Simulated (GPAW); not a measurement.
## Identify the compound from its spectrum

Method: GPAW, revPBE, RPA, without spin-orbit coupling, line width 0.1 eV (Lorentzian); metals get a typed carrier damping. The response is along the first axis of the cell.

E (eV), Im ε and a bar:
```
     0.00       0.00 
     0.25       0.01 
     0.50       0.01 
     0.75       0.02 
     1.00       0.03 
     1.25       0.04 
     1.50       0.05 
     1.75       0.07 
     2.00       0.10 
     2.25       0.22 #
     2.50       0.75 ###
     2.75       1.09 #####
     3.00       1.33 ######
     3.25       1.35 ######
     3.50       1.55 #######
     3.75       1.67 ########
     4.00       2.25 ##########
     4.25       2.62 ############
     4.50       2.55 ############
     4.75       3.18 ###############
     5.00       3.58 #################
     5.25       4.25 ####################
     5.50       4.54 #####################
     5.75       5.14 ########################
     6.00       5.47 #########################
     6.25       5.88 ###########################
     6.50       5.43 #########################
     6.75       6.48 ##############################
     7.00       6.14 ############################
     7.25       5.04 #######################
     7.50       4.84 ######################
     7.75       4.79 ######################
     8.00       3.52 ################
     8.25       2.77 #############
```

Problem. To which candidate does it belong?
A. BaS (Fm-3m)
B. AgCl (Fm-3m)
C. NaH (Fm-3m)

Solution. A. BaS (Fm-3m): ε∞ = 4.32 along the first axis, strongest peak along the first axis at 6.86 eV. The others: NaH (Fm-3m), ε∞ = 2.70 along the first axis, strongest peak along the first axis at 5.72 eV; AgCl (Fm-3m), ε∞ = 4.75 along the first axis, strongest peak along the first axis at 4.89 eV.

Measured cost of this study's runs, whether or not they are used above (GPAW, revPBE, 2 atoms), on shared hosts:

| run | formula | k-mesh | cutoff | local-field cutoff | hardware | wall time |
| --- | --- | --- | --- | --- | --- | --- |
| SCF | BaS | 6×6×6 | 400 eV | – | 1 thread of Arm Neoverse V2 | 4.4 s |
| states at fixed density | BaS | 16×16×16 | 400 eV | – | 1 thread of Arm Neoverse V2 | 60 s |
| dielectric function | BaS | 16×16×16 | 400 eV | 50 eV | 1 thread of Arm Neoverse V2 | 10 s |
| states at fixed density | BaS | 8×8×8 | 400 eV | – | 1 thread of Arm Neoverse V2 | 13 s |
| SCF | NaH | 8×8×8 | 500 eV | – | 1 thread of Intel Xeon Platinum 8488C (Sapphire Rapids) | 5.6 s |
| states at fixed density | NaH | 12×12×12 | 500 eV | – | 1 thread of Intel Xeon Platinum 8488C (Sapphire Rapids) | 21 s |
| dielectric function | NaH | 12×12×12 | 500 eV | 30 eV | 1 thread of Intel Xeon Platinum 8488C (Sapphire Rapids) | 5 s |
| SCF | AgCl | 7×7×7 | 500 eV | – | 1 thread of Arm Neoverse V2 | 4.7 s |
| states at fixed density | AgCl | 10×10×10 | 500 eV | – | 1 thread of Arm Neoverse V2 | 29 s |
| dielectric function | AgCl | 10×10×10 | 500 eV | 50 eV | 1 thread of Arm Neoverse V2 | 5.2 s |

Each time is that of one step. Some steps read the files of earlier runs, which need not all be listed here.

[Logs are printed without paths, hosts, clocks, repeated set-up lines and the standing remarks that a program may print on its own settings, such as how far it seeks lower states.]
